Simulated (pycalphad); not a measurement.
Source of the numbers: pycalphad with the COST 507 light-alloy database (1999); pressure 1 atm. The database dates from 1999; later assessments differ in places, in temperatures and in the compounds included. Amounts are mole fractions of atoms.

### Question
Give the equilibrium state of Zr-14.6Sn (at.%) at 802 °C.

### Answer
```
T = 1075.00 K, P = 101325 Pa, N = 1 mol of atoms
G = -97248 J/mol, H = -11844 J/mol, S = 79.45 J/(mol K)  (SER reference)
chemical potentials (J/mol): Zr -59363, Sn -318851
phase             fraction      x(Zr)      x(Sn)
SNZR4               0.6866     0.8000     0.2000
HCP_A3              0.3134     0.9723     0.0277
```

### Question
Give the equilibrium state of Zr-14.6Sn (at.%) at 1402 °C.

### Answer
BCC_A2, fraction 0.907, with 12.3 Sn at.%; SN3ZR5, fraction 0.093, with 37.5 Sn at.%.

Database names, with the compositions (at.%) that they take in these runs: SN3ZR5: Zr 62 Sn 38; SNZR4: Zr 80 Sn 20. BCC_A2 is bcc; HCP_A3 is hcp.
